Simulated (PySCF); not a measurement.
Gas-phase reaction: 3 SeF4 + 2 O3 ⇌ 3 SeO2 + 6 F2

Computed with PySCF (xtb for GFN2) and rigid-rotor harmonic-oscillator thermochemistry at 1 bar. † marks an energy on the PBE0/def2-TZVP geometry and frequencies; other levels use their own. MP2 freezes the core. 6-31G* has spherical d functions here. All species are closed-shell singlets. B3LYP is the form with VWN-RPA correlation. Se: all electrons, no relativistic terms. MP2 isn't extrapolated to the basis-set limit; its ΔH°(298 K) is 1627.9 kJ in def2-SVP and 1752.4 kJ in def2-TZVPP. The harmonic model lacks anharmonicity and excited electronic states, which grow with temperature; levels with a mode under 35 cm⁻¹ are left out. Strong static correlation: O3. Warning, point group unlike the PBE0 one: SeF4 (GFN2-xTB).

| level | ΔE electronic, kJ | ΔH°(298 K), kJ | ΔS°(298 K), J/K | ΔG°(1200 K), kJ |
|---|---|---|---|---|
| B3LYP/6-31G* | 1689 | 1669 | 579 | 998 |
| GFN2-xTB | 1386 | 1363 | 556 | 720 |
| HF/def2-TZVP† | 1704 | 1684 | 585 | 1005 |
| M06-2X/def2-TZVP† | 1828 | 1809 | 585 | 1129 |
| MP2/def2-SVP† | 1647 | 1628 | 585 | 949 |
| MP2/def2-TZVPP† | 1772 | 1752 | 585 | 1073 |
| PBE/def2-TZVP† | 1764 | 1745 | 585 | 1066 |
| PBE0/def2-SVP† | 1748 | 1729 | 585 | 1049 |
| PBE0/def2-TZVP | 1794 | 1774 | 585 | 1095 |
| LDA/def2-TZVP† | 2025 | 2006 | 585 | 1327 |
| ωB97M-V/def2-TZVP† | 1780 | 1761 | 585 | 1082 |
ΔH° is lowest at GFN2-xTB and highest at LDA/def2-TZVP†. No reference value is set beside these.
